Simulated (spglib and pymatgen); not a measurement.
An unreduced description of a crystal follows.

```cif
data_In2Rb6S6
_chemical_formula_sum 'In2 Rb6 S6'
_space_group_name_H-M_alt 'P 1'
_space_group_IT_number 1
_cell_length_a 12.00387
_cell_length_b 9.00883
_cell_length_c 8.18371
_cell_angle_alpha 56.605
_cell_angle_beta 41.064
_cell_angle_gamma 59.571
loop_
_space_group_symop_operation_xyz
  'x, y, z'
loop_
_atom_site_label
_atom_site_type_symbol
_atom_site_fract_x
_atom_site_fract_y
_atom_site_fract_z
_atom_site_occupancy
In1 In 0.74965 0.93676 0.93646 1
In2 In 0.04525 0.58502 0.64086 1
Rb1 Rb 0.54248 0.37307 0.14363 1
Rb2 Rb 0.25242 0.14871 0.43369 1
Rb3 Rb 0.39745 0.58202 0.64640 1
Rb4 Rb 0.89745 0.00672 0.29700 1
Rb5 Rb 0.39745 0.93976 0.93092 1
Rb6 Rb 0.89745 0.51506 0.28032 1
S1 S 0.62195 0.20935 0.76984 1
S2 S 0.71984 0.66053 0.96627 1
S3 S 0.62195 0.91503 0.35848 1
S4 S 0.17295 0.31243 0.80748 1
S5 S 0.17295 0.60675 0.21884 1
S6 S 0.07506 0.86125 0.61105 1
```

### Question
Find the space group, the conventional cell and the occupied Wyckoff positions.

### Answer
Monoclinic, point group 2/m, Pearson symbol mS28; the primitive cell holds 14 atoms. Sites, in one of the equivalent choices of origin:

Space group C2/m (No. 12); a = 9.0088 Å, b = 13.6650 Å, c = 7.9328 Å, α = γ = 90.00°, β = 101.45°

```json
[
 {"atom": "Rb", "site": "4g", "symmetry": "2", "x": "0.0000", "y": "0.2542", "z": "0.0000"},
 {"atom": "Rb", "site": "4h", "symmetry": "2", "x": "0.5000", "y": "0.1789", "z": "0.5000"},
 {"atom": "Rb", "site": "4i", "symmetry": "m", "x": "0.1122", "y": "0.0000", "z": "0.3550"},
 {"atom": "In", "site": "4i", "symmetry": "m", "x": "0.1759", "y": "0.5000", "z": "0.1478"},
 {"atom": "S", "site": "8j", "symmetry": "1", "x": "0.3013", "y": "0.3528", "z": "0.2755"},
 {"atom": "S", "site": "4i", "symmetry": "m", "x": "0.3996", "y": "0.0000", "z": "0.1776"}
]
```

The structure is the DFT-relaxed one (GGA, GGA+U or r2SCAN) of Materials Project entry mp-22303. Analysis: spglib and pymatgen, 0.01 Å.
